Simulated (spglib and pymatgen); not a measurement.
## Dy₄CdPt structure problem

This cell was written in a non-standard basis with a shifted origin.

```cif
data_Cd4Dy16Pt4
_chemical_formula_sum 'Cd4 Dy16 Pt4'
_space_group_name_H-M_alt 'P 1'
_space_group_IT_number 1
_cell_length_a 9.63423
_cell_length_b 9.63423
_cell_length_c 9.63423
_cell_angle_alpha 90.000
_cell_angle_beta 120.000
_cell_angle_gamma 60.000
loop_
_space_group_symop_operation_xyz
  'x, y, z'
loop_
_atom_site_label
_atom_site_type_symbol
_atom_site_fract_x
_atom_site_fract_y
_atom_site_fract_z
_atom_site_occupancy
Cd1 Cd 0.83872 0.76837 0.52481 1
Cd2 Cd 0.83872 0.76837 0.85089 1
Cd3 Cd 0.51264 0.09445 0.52481 1
Cd4 Cd 0.51264 0.76837 0.52481 1
Dy1 Dy 0.38010 0.99768 0.75412 1
Dy2 Dy 0.97126 0.99768 0.75412 1
Dy3 Dy 0.67568 0.15984 0.29638 1
Dy4 Dy 0.67568 0.53994 0.91628 1
Dy5 Dy 0.29558 0.53994 0.91628 1
Dy6 Dy 0.17568 0.41414 0.54208 1
Dy7 Dy 0.67568 0.15984 0.91628 1
Dy8 Dy 0.17568 0.41414 0.17058 1
Dy9 Dy 0.17568 0.78564 0.54208 1
Dy10 Dy 0.54718 0.41414 0.54208 1
Dy11 Dy 0.38010 0.99768 0.16296 1
Dy12 Dy 0.80418 0.78564 0.17058 1
Dy13 Dy 0.17568 0.78564 0.17058 1
Dy14 Dy 0.67568 0.53994 0.29638 1
Dy15 Dy 0.05578 0.15984 0.29638 1
Dy16 Dy 0.97126 0.40652 0.75412 1
Pt1 Pt 0.96204 0.20671 0.53587 1
Pt2 Pt 0.38932 0.77943 0.96315 1
Pt3 Pt 0.38932 0.20671 0.96315 1
Pt4 Pt 0.96204 0.20671 0.96315 1
```

Q: What is the symmetry of this crystal? Give space group, standard cell and sites.

A: Cubic, point group -43m, Pearson symbol cF96; the primitive cell holds 24 atoms. Sites, in one of the equivalent choices of origin:

Space group F-43m (No. 216); a = b = c = 13.625 Å, α = β = γ = 90.00°

```json
[
 {"atom": "Dy", "site": "16e", "symmetry": ".3m", "x": "0.8522", "y": "0.8522", "z": "0.8522"},
 {"atom": "Dy", "site": "24f", "symmetry": "2.mm", "x": "0.0000", "y": "0.0000", "z": "0.3099"},
 {"atom": "Dy", "site": "24g", "symmetry": "2.mm", "x": "0.0642", "y": "0.2500", "z": "0.2500"},
 {"atom": "Cd", "site": "16e", "symmetry": ".3m", "x": "0.0815", "y": "0.0815", "z": "0.0815"},
 {"atom": "Pt", "site": "16e", "symmetry": ".3m", "x": "0.6432", "y": "0.6432", "z": "0.6432"}
]
```

Coordinates from mp-1212919 of the Materials Project (computed, not measured). Worked out with spglib and pymatgen to 0.01 Å.
